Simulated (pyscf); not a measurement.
`[CH2]=[CH2]` + `[OH2]` → `[CH2]=[CH2]` + `[OH2]` (four-centre exchange; singlet surface; C–H, H–O broken, C–H, H–O formed). PySCF, gas phase, ωB97X-D3(BJ)/def2-SVP geometries. MP2 and CC: frozen core, UHF for open shells. ΔMP2 is the change of the MP2 total energy from the triple- to the quadruple-zeta basis. Energies in kcal/mol from the separated reactants.

| level | barrier | reaction energy |
|---|---|---|
| PBE/def2-TZVP | 61.8 | 0.0 |
| B3LYP-D3(BJ)/def2-TZVP | 71.2 | 0.0 |
| HF/def2-TZVP | 98.5 | 0.0 |
| MP2/def2-QZVPP | 73.5 | 0.0 |
| CCSD/def2-TZVPP | ___ | 0.0 |
| CCSD(T)/def2-TZVPP | 76.2 | 0.0 |
| CCSD(T)/def2-TZVPP + ΔMP2(QZVPP) | ___ | 0.0 |

### Question
Complete the blanks.

### Answer

- CCSD/def2-TZVPP, barrier: 80.5
- CCSD(T)/def2-TZVPP + ΔMP2(QZVPP), barrier: 76.6

The same reactants have a lower exit, to H₃C–CH₂–OH (barrier +52.8 kcal/mol at ωB97M-D3(BJ), against +72.7 kcal/mol here). One saddle was located; it need not be the lowest between these sides. The CCSD(T) − MP2 part came from the unnamed code, without density fitting, on the same reference.
